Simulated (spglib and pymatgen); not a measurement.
# Zr2Cu in C2/m

Space group C2/m (No. 12); a = 10.623 Å, b = 3.262 Å, c = 8.150 Å, α = γ = 90.00°, β = 124.17°

```
atom  site  symmetry       x       y       z
----  ----  --------  ------  ------  ------
Zr      4i         m  0.0743  0.0000  0.8409
Zr      4i         m  0.3405  0.0000  0.4395
Cu      4i         m  0.1342  0.5000  0.1509
```

**Question.** Expand the sites to the full conventional cell.

**Answer.** 12 atoms, in fractional coordinates:

| atom | x | y | z |
|---|---|---|---|
| Zr | 0.0743 | 0.0000 | 0.8409 |
| Zr | 0.4257 | 0.5000 | 0.1591 |
| Zr | 0.5743 | 0.5000 | 0.8409 |
| Zr | 0.9257 | 0.0000 | 0.1591 |
| Zr | 0.1595 | 0.5000 | 0.5605 |
| Zr | 0.3405 | 0.0000 | 0.4395 |
| Zr | 0.6595 | 0.0000 | 0.5605 |
| Zr | 0.8405 | 0.5000 | 0.4395 |
| Cu | 0.1342 | 0.5000 | 0.1509 |
| Cu | 0.3658 | 0.0000 | 0.8491 |
| Cu | 0.6342 | 0.0000 | 0.1509 |
| Cu | 0.8658 | 0.5000 | 0.8491 |

The structure is the DFT-relaxed one (GGA, GGA+U or r2SCAN) of Materials Project entry mp-1077372. (spglib and pymatgen; tolerance 0.01 Å.)
